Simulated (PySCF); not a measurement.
Gas-phase reaction: 2 SnH2Cl2 + 2 SnCl3 + Cl2 ⇌ 4 SnHCl3

Energies from PySCF (xtb for GFN2), thermal terms from the rigid-rotor harmonic-oscillator model, ideal gas at 1 bar. † marks an energy on the PBE0/def2-TZVP geometry and frequencies; other levels use their own. MP2 freezes the core. Open shells (unrestricted): SnCl3 (multiplicity 2); the rest are closed-shell singlets. GFN2 has no spin-polarisation term. Sn: scalar-relativistic def2 core potential, no spin-orbit coupling. SnH2Cl2, SnCl3, SnHCl3: computed as isolated molecules; such fragments, hydroxides, amides, oligomers or adducts are transient or little studied in the gas. MP2 isn't extrapolated to the basis-set limit.

```tsv
level	ΔH°(298 K), kJ
GFN2-xTB	…
HF/def2-TZVP†	-446
M06-2X/def2-TZVP†	-462
MP2/def2-TZVPP†	-509
PBE/def2-SVP	…
PBE/def2-TZVP†	…
PBE0/def2-SVP†	…
PBE0/def2-TZVP	-444
```

**Question.** What belongs in the gaps?

**Answer.** 
- GFN2-xTB, ΔH°(298 K), kJ: -156
- PBE/def2-SVP, ΔH°(298 K), kJ: -418
- PBE/def2-TZVP†, ΔH°(298 K), kJ: -406
- PBE0/def2-SVP†, ΔH°(298 K), kJ: -456
